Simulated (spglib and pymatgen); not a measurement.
## ErGa₅Co in P4/mmm

```cif
data_CoErGa5
_chemical_formula_sum 'Er1 Ga5 Co1'
_space_group_name_H-M_alt 'P4/mmm'
_space_group_IT_number 123
_space_group_name_Hall '-P 4 2'
_cell_length_a 4.15636
_cell_length_b 4.15636
_cell_length_c 6.71952
_cell_angle_alpha 90.000
_cell_angle_beta 90.000
_cell_angle_gamma 90.000
loop_
_atom_site_label
_atom_site_type_symbol
_atom_site_symmetry_multiplicity
_atom_site_Wyckoff_symbol
_atom_site_fract_x
_atom_site_fract_y
_atom_site_fract_z
_atom_site_occupancy
Er1 Er 1 a 0.00000 0.00000 0.00000 1
Ga1 Ga 4 i 0.00000 0.50000 0.31012 1
Ga2 Ga 1 c 0.50000 0.50000 0.00000 1
Co1 Co 1 b 0.00000 0.00000 0.50000 1
```

Task: What layers does a cut along (001) meet, and what is the surface unit cell?

Result: Surface mesh 4.156 Å × 4.156 Å, angle 90.0°, area 17.28 Å². The stacking repeats (up to a lateral shift) every 6.720 Å. Layers (atoms within 0.1 Å grouped), per mesh:

```
layer  height (Å)  atoms  gap to next (Å)
-----  ----------  -----  ---------------
1            0.00  Er Ga             2.08
2            2.08    Ga2             1.28
3            3.36     Co             1.28
4            4.64    Ga2             2.08
```

Structure: Materials Project mp-1025225, relaxed with DFT. (spglib and pymatgen; tolerance 0.01 Å.)
